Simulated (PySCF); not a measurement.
Gas-phase reaction: 2 GaBr + 2 NH + 5 H2 → 2 GaH3.NH3 + Br2

Energies from PySCF (xtb for GFN2), thermal terms from the rigid-rotor harmonic-oscillator model, ideal gas at 1 bar. † marks an energy on the PBE0/def2-TZVP geometry and frequencies; other levels use their own. MP2 and CCSD(T) freeze the core. Open shells (unrestricted): NH (multiplicity 3); the rest are closed-shell singlets. GFN2 has no spin-polarisation term. Br, Ga: all electrons, no relativistic terms. Adducts (GaH3.NH3) have no counterpoise correction, and HF, PBE, BLYP, B3LYP and PBE0 lack dispersion. GaH3.NH3: computed as isolated molecules; such fragments, hydroxides, amides, oligomers or adducts are transient or little studied in the gas. MP2 isn't extrapolated to the basis-set limit; its ΔH°(298 K) is -659.6 kJ in def2-SVP and -673.2 kJ in def2-TZVPP. CCSD(T) isn't extrapolated to the basis-set limit; its ΔH°(298 K) is -607.5 kJ in def2-SVP and -623.8 kJ in def2-TZVPP. The harmonic model lacks anharmonicity and excited electronic states, which grow with temperature; levels with a mode under 35 cm⁻¹ are left out. Soft modes under 120 cm⁻¹ make the harmonic entropy rough for GaH3.NH3.

ΔH° and ΔS° at 298 K: BLYP/def2-TZVP† -505 kJ, -706 J/K; CCSD(T)/def2-TZVPP† -624 kJ, -706 J/K; GFN2-xTB -1045 kJ, -701 J/K; MP2/def2-SVP† -660 kJ, -706 J/K.

With the heat capacities included, give log10 K (1 bar) at 500, 800, 1000, 1400, 1800 K from BLYP/def2-TZVP†, CCSD(T)/def2-TZVPP†, GFN2-xTB, MP2/def2-SVP†.


| T (K) | BLYP/def2-TZVP† | CCSD(T)/def2-TZVPP† | GFN2-xTB | MP2/def2-SVP† |
|---|---|---|---|---|
| 500 | 15.5 | 27.9 | 72.2 | 31.7 |
| 800 | -4.8 | 2.9 | 30.8 | 5.3 |
| 1000 | -11.5 | -5.4 | 17.1 | -3.5 |
| 1400 | -19.1 | -14.7 | 1.6 | -13.4 |
| 1800 | -23.2 | -19.8 | -6.9 | -18.7 |
